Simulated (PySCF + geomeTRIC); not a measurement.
A geometry relaxed with PBE0-D3(BJ)/def2-TZVP in PySCF + geomeTRIC, charge 0, multiplicity 1:

```xyz
8

H      2.5836    -0.0574     0.4721
F      0.3365     2.2971    -0.0862
N     -1.8866    -0.1100     0.0871
H     -2.4468     0.5548    -0.4293
N      1.7426    -0.5531     0.7358
H     -2.1135    -1.0429    -0.2273
H      1.8402    -1.5242     0.4749
In     0.0605     0.3695     0.1485
```

Task: Write the SMILES of this molecule.

Result: `[NH2][In]([NH2])[F]`
